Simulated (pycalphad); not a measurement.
CALPHAD calculation (pycalphad, COST 507 light-alloy database (1999)), 1 atm. No gas phase is included, though pure Mg and Zn would boil below 1450 K. These are 1990s assessments: newer ones move some temperatures and phases. Kinetics are ignored, which matters at the lower temperatures.

Mg-35.96Cu-11.57Zn (wt.%): equilibrium cooling sequence

| T (K) | phases above | phases below |
|---|---|---|
| 766.7 | liquid | CUMG2 + liquid |
| 731.6 | CUMG2 + liquid | CUMG2 + LAVES_C15 + liquid |
| 713.5 | CUMG2 + LAVES_C15 + liquid | CUMG2 + hcp + LAVES_C15 |

Changes were sought between steps of 50 K, so a narrower field can be missed.

Database names, with the compositions (at.%) that they take in these runs: CUMG2: Mg 67 Cu 33; LAVES_C15: Zn 32-36 Mg 33 Cu 30-34.
